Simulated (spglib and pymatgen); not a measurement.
Film: DyGa2, P6/mmm (No. 191), a = b = 4.1657 Å, c = 4.1156 Å, α = β = 90.00°, γ = 120.00°.

Substrate: SrTiO3, Pm-3m (No. 221), a = b = c = 3.9127 Å, α = β = γ = 90.00°; face (110).

Task: Find a small coincidence cell for low-index faces of DyGa2 on SrTiO3 (110), and its misfit.

Result: This is not unique; one that fits is lattice matching after Zur and McGill, cells up to 250 Å², about 3 % in length and 1 % in angle, strain as put on the film; geometry alone, chemistry at the interface ignored.

```tsv
film face	film meshes	substrate meshes	area (Å²)	side 1 (Å)	side 2 (Å)	angle (°)	strain 1 (%)	strain 2 (%)
(001)	14	10	216.5	11.07	19.56	90.0	+0.4	+2.5
(100)	none	–	–	–	–	–	–	–
(110)	7	10	216.5	11.07	19.56	90.0	+1.1	+3.0
(101)	none	–	–	–	–	–	–	–
```

SrTiO3: The structure is the DFT-relaxed one (GGA, GGA+U or r2SCAN) of Materials Project entry mp-5229.

The structure is the DFT-relaxed one (GGA, GGA+U or r2SCAN) of Materials Project entry mp-20064. Analysis: spglib and pymatgen, 0.01 Å.
